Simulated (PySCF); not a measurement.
Gas-phase reaction: 2 GaCl3 + GaF ⇌ 3 GaCl2 + F

Computed with PySCF and rigid-rotor harmonic-oscillator thermochemistry at 1 bar. † marks an energy on the PBE0/def2-TZVP geometry and frequencies. CCSD(T) freezes the core. Open shells (unrestricted): GaCl2 (multiplicity 2), F (multiplicity 2); the rest are closed-shell singlets. Spin-orbit splitting is ignored; it lowers the true energy and changes the entropy of F. Ga: all electrons, no relativistic terms. GaCl2: computed as isolated molecules; such fragments, hydroxides, amides, oligomers or adducts are transient or little studied in the gas. CCSD(T) isn't extrapolated to the basis-set limit.

PBE/def2-TZVP† gives ΔH°(298 K) = 705 kJ.

### Question
What do CCSD(T)/def2-SVP†, CCSD(T)/def2-TZVPP†, ωB97M-V/def2-TZVP† give?

### Answer
CCSD(T)/def2-SVP†: 721 kJ; CCSD(T)/def2-TZVPP†: 731 kJ; ωB97M-V/def2-TZVP†: 731 kJ. For scale, ΔH°(298 K) is 705 kJ at this level, 731 kJ at ωB97M-V/def2-TZVP†, and runs from 494 to 806 kJ over the 20 levels computed.
